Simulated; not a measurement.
Defect: K vacancy in K2GeSe3 (P-1), charge state -1. These are PBE, PAW (plane waves to 420 eV) values and carry that method's errors.

Cell of 48 host sites held at the relaxed PBE lattice; the Γ point alone; Fermi-Dirac width 0.01 eV, spin-restricted; finite-size errors left in. Energies are static. The charge state is imposed; whether it is stable for some Fermi level was not computed. Forms of the defect that were not tried may lie lower. The start lies 0.081 eV above the lowest site run (PBE).

Image 6 of the converged band (a nearby K atom hops onto the vacant site), 0.16 eV above the start, with the true forces in eV/Å:

```xyz
47
Lattice="13.848 0.027 -0.008 5.916 13.940 -0.106 2.507 1.282 8.378" Properties=species:S:1:pos:R:3:forces:R:3 pbc="T T T"
K     10.070    13.666     7.255   -0.0049   -0.0007   -0.0042
K     14.151     6.751     7.507    0.0221    0.0077   -0.0024
K     17.178    13.640     7.380    0.0007    0.0016   -0.0026
K      5.082     1.605     0.725   -0.0008   -0.0067    0.0024
K      8.124     8.604     0.888   -0.0122    0.0020   -0.0077
K     12.040     1.522     0.683   -0.0038    0.0017   -0.0001
K     15.024     8.485     0.933   -0.0051    0.0073   -0.0031
K      4.276     4.238     5.536   -0.0002    0.0044   -0.0123
K      7.526     7.656     7.362   -0.0644   -0.2137    0.1026
K     11.094     4.092     5.637    0.0068    0.0032   -0.0014
K     14.071    11.049     5.541   -0.0105    0.0076   -0.0036
K      8.115     4.181     2.595    0.0106    0.0038   -0.0009
K     11.087    11.190     2.690    0.0000   -0.0014   -0.0010
K     15.106     4.095     2.595   -0.0089    0.0018    0.0005
K     18.373    11.336     3.121    0.0173   -0.0208    0.0028
Ge     7.857     1.247     5.636   -0.0023    0.0024   -0.0114
Ge    10.901     8.261     5.683   -0.0133    0.0075   -0.0003
Ge    14.760     1.383     5.574   -0.0075   -0.0009    0.0031
Ge    17.595     8.109     5.781   -0.0060    0.0119   -0.0010
Ge     4.494     7.006     2.687    0.0099    0.0238    0.0091
Ge     7.529    14.042     2.414    0.0012    0.0060    0.0013
Ge    11.424     6.968     2.644    0.0032    0.0046    0.0110
Ge    14.416    13.924     2.504    0.0067   -0.0032   -0.0108
Se     7.676     3.561     5.881   -0.0012    0.0179    0.0016
Se    10.759    10.548     6.015    0.0155    0.0110   -0.0002
Se    14.535     3.698     5.894    0.0019    0.0052   -0.0009
Se    17.281    10.395     6.067   -0.0020    0.0199    0.0043
Se     4.745     4.786     2.013    0.0062   -0.0110    0.0174
Se     7.765    11.743     2.173    0.0057    0.0030   -0.0075
Se    11.565     4.654     2.340    0.0008   -0.0014   -0.0006
Se    14.634    11.618     2.228   -0.0026    0.0131    0.0000
Se    10.722     6.877     7.560    0.0205   -0.0033    0.0074
Se    13.595    13.819     7.406   -0.0043    0.0059    0.0054
Se    17.501     6.768     7.678    0.0434    0.0094   -0.0154
Se    20.511    13.893     7.275   -0.0005    0.0085   -0.0061
Se     1.713     1.445     0.609   -0.0017    0.0081   -0.0030
Se     4.667     8.703     1.101   -0.0151   -0.0178   -0.0526
Se     8.628     1.391     0.748   -0.0026    0.0027   -0.0008
Se    11.580     8.390     0.807   -0.0022   -0.0015    0.0008
Se     3.001     1.029     4.356   -0.0012    0.0021   -0.0086
Se     5.840     7.535     4.665    0.0190    0.0417   -0.0346
Se     9.942     0.722     4.478   -0.0064    0.0126    0.0030
Se    12.926     7.731     4.466   -0.0100   -0.0021   -0.0048
Se     9.386     7.481     3.871   -0.0081    0.0095    0.0061
Se    12.336    14.406     3.660   -0.0012    0.0105    0.0101
Se    16.247     7.196     3.897    0.0031    0.0066    0.0063
Se    19.285    14.640     3.530    0.0044   -0.0008    0.0028
```
